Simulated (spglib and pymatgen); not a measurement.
# CoH$_{2}$SeO$_{4}$ structure problem

Given:

```yaml
crystal:
  lattice:
    - [5.73249, 0.00000, 0.00000]
    - [0.00000, 4.85844, 0.00000]
    - [-3.14613, 0.00000, 13.66661]
  atoms:
    - { symbol: Co, position: [0.23950, 0.18080, 0.23350] }
    - { symbol: Co, position: [0.76050, 0.81920, 0.76650] }
    - { symbol: Co, position: [0.76050, 0.68080, 0.26650] }
    - { symbol: Co, position: [0.23950, 0.31920, 0.73350] }
    - { symbol: H, position: [0.71060, 0.23290, 0.36790] }
    - { symbol: H, position: [0.28940, 0.76710, 0.63210] }
    - { symbol: H, position: [0.28940, 0.73290, 0.13210] }
    - { symbol: H, position: [0.71060, 0.26710, 0.86790] }
    - { symbol: H, position: [0.01690, 0.68770, 0.61660] }
    - { symbol: H, position: [0.98310, 0.31230, 0.38340] }
    - { symbol: H, position: [0.98310, 0.18770, 0.88340] }
    - { symbol: H, position: [0.01690, 0.81230, 0.11660] }
    - { symbol: Se, position: [0.33130, 0.73550, 0.89320] }
    - { symbol: Se, position: [0.66870, 0.26450, 0.10680] }
    - { symbol: Se, position: [0.33130, 0.76450, 0.39320] }
    - { symbol: Se, position: [0.66870, 0.23550, 0.60680] }
    - { symbol: O, position: [0.82320, 0.38940, 0.38220] }
    - { symbol: O, position: [0.17680, 0.61060, 0.61780] }
    - { symbol: O, position: [0.17680, 0.88940, 0.11780] }
    - { symbol: O, position: [0.82320, 0.11060, 0.88220] }
    - { symbol: O, position: [0.48040, 0.41150, 0.17800] }
    - { symbol: O, position: [0.51960, 0.58850, 0.82200] }
    - { symbol: O, position: [0.51960, 0.91150, 0.32200] }
    - { symbol: O, position: [0.48040, 0.08850, 0.67800] }
    - { symbol: O, position: [0.30640, 0.07460, 0.86420] }
    - { symbol: O, position: [0.69360, 0.92540, 0.13580] }
    - { symbol: O, position: [0.30640, 0.42540, 0.36420] }
    - { symbol: O, position: [0.69360, 0.57460, 0.63580] }
    - { symbol: O, position: [0.06830, 0.58960, 0.82220] }
    - { symbol: O, position: [0.93170, 0.41040, 0.17780] }
    - { symbol: O, position: [0.93170, 0.08960, 0.67780] }
    - { symbol: O, position: [0.06830, 0.91040, 0.32220] }
```

Q: Find the space group, the conventional cell and the occupied Wyckoff positions.

A: Monoclinic, point group 2/m, Pearson symbol mP32; the primitive cell holds 32 atoms. Sites, in one of the equivalent choices of origin:

Space group P2₁/c (No. 14); a = 5.732 Å, b = 4.858 Å, c = 14.024 Å, α = γ = 90.00°, β = 102.96°

```tsv
atom	site	symmetry	x	y	z
Co	4e	1	0.2395	0.1808	0.2335
H	4e	1	0.2894	0.7329	0.1321
H	4e	1	0.0169	0.8123	0.1166
Se	4e	1	0.6687	0.2645	0.1068
O	4e	1	0.1768	0.8894	0.1178
O	4e	1	0.4804	0.4115	0.1780
O	4e	1	0.3064	0.4254	0.3642
O	4e	1	0.0683	0.9104	0.3222
```

Coordinates from mp-757297 of the Materials Project (computed, not measured). (spglib and pymatgen; tolerance 0.01 Å.)
